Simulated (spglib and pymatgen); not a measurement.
Space group Pnma (No. 62); a = 6.004 Å, b = 3.883 Å, c = 6.398 Å, α = 90.00°, β = 90.00°, γ = 90.00°

| atom | site | symmetry | x | y | z |
|---|---|---|---|---|---|
| Sb | 4c | .m. | 0.1979 | 0.2500 | 0.4094 |
| Rh | 4c | .m. | 0.0046 | 0.2500 | 0.8041 |

Task: Expand the sites to the full conventional cell.

Result: 8 atoms, in fractional coordinates:

```tsv
atom	x	y	z
Sb	0.1979	0.2500	0.4094
Sb	0.3021	0.7500	0.9094
Sb	0.6979	0.2500	0.0906
Sb	0.8021	0.7500	0.5906
Rh	0.0046	0.2500	0.8041
Rh	0.4954	0.7500	0.3041
Rh	0.5046	0.2500	0.6959
Rh	0.9954	0.7500	0.1959
```

Structure: Materials Project mp-20619, relaxed with DFT. (spglib and pymatgen; tolerance 0.01 Å.)
